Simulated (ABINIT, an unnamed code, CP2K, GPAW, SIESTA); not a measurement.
## One structure in several programs: NaH (Fm-3m, 2 atoms in the cell)

Band-structure calculation.

```
CELL_PARAMETERS angstrom
      0.00000     2.44000     2.44000
      2.44000     0.00000     2.44000
      2.44000     2.44000     0.00000
ATOMIC_POSITIONS crystal
  Na 0.00000 0.00000 0.00000
  H  0.50000 0.50000 0.50000
```

Shared settings, as the unnamed code writes them: kpoints.mp_grid.grid = 6 6 6; scf.occupations.method = fermi_dirac; scf.occupations.width = 0.05 eV. Potentials and cutoffs stand in the table.

```tsv
code	model	gap along the path (eV)	smallest direct gap (eV)	cutoff
SIESTA	GGA PBE, numerical atomic orbitals TZP, PseudoDojo PBE standard norm-conserving potentials (rewritten from UPF to PSML)	3.75	4.62	grid 300 Ry
GPAW	PBE, GPAW PAW datasets PBE (gpaw-data 1.0.1)	3.72	4.56	850 eV
CP2K	PBE, GPW, DZVP-MOLOPT-SR-GTH basis, GTH-PBE potentials (GTH_POTENTIALS)	3.34	4.37	grid 950 Ry
ABINIT	PBE, norm-conserving pseudopotentials (PseudoDojo nc-sr-05 PBE standard)	3.72	4.56	88 Ry
unnamed code	PBE, default PAW files	3.71	4.56	default
```

The spread over the programs that give each value: gap along the path within 0.41 eV; smallest direct gap within 0.25 eV.

SIESTA and CP2K use small atom-centred bases, whose incompleteness enters pressures, forces and empty levels differently from a plane-wave cutoff.

In the gap along the path, CP2K stands apart from the plane-wave programs.

The starting cell has typed, rounded lattice constants, without a prior relaxation at this level.

Left out of this page: Quantum ESPRESSO and FLEUR (not drawn, or without a comparable value).

Keys are those of the unnamed code.
